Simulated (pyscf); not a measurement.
Thermochemistry of product channels of H₂C=S on the singlet surface, in kcal/mol, from ωB97M-D3(BJ)/def2-TZVP energies (ideal gas, 1 atm, RRHO with modes under 100 cm⁻¹ raised to 100, one conformer, R ln 2 for rigid chiral ones). Single points on ωB97X-D3(BJ)/def2-SVP structures (PySCF, gas phase).

| products | ΔE | ΔH(298 K) | ΔG(298 K) | ΔG(1200 K) |
|---|---|---|---|---|
| :C=S [singlet] + hydrogen (H₂) | +45.5 | +39.7 | +31.9 | +5.7 |
| :HC–SH [singlet] | ___ | +42.4 | +41.8 | ___ |

Problem. Complete the blanks.

Solution. 
- :HC–SH [singlet], ΔE: +44.2
- :HC–SH [singlet], ΔG(1200 K): +39.6

These are energies of the channels, which say nothing of barriers.
